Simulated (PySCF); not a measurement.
C3H6O2Si, SMILES C[C@H]1O[SiH2]C1=O.

The structure is a stationary point at PBE0-D3(BJ)/def2-SVP. The structure was generated by enumeration; whether it is a known compound was not checked.

Two levels are set side by side: TDA-PBE/def2-SVPD (PySCF) and TDA-B3LYP/def2-SVPD (PySCF). Vertical, same geometry. The lowest singlet is HOMO→LUMO 100 % with PBE and HOMO→LUMO 99 % with the other functional; states are paired by order. Differences are taken from unrounded values.

| quantity | TDA-B3LYP | TDA-PBE | TDA-PBE minus TDA-B3LYP |
|---|---|---|---|
| lowest singlet excitation (eV) | 3.31 | 3.18 | -0.13 |
| lowest triplet excitation (TDA) (eV) | 2.65 | 2.51 | -0.14 |
| first bright state (f over 0.05) (eV) | 5.08 | 4.50 | -0.58 |
| its oscillator strength | 0.06 | 0.05 | -0.01 |

A lower first singlet is the usual sign of a functional without exact exchange. Differences between two approximate levels are no errors against the true value.

Rough cost on one machine, each run with all the roots and properties that it gave: TDA-B3LYP against TDA-PBE within a factor of 2.
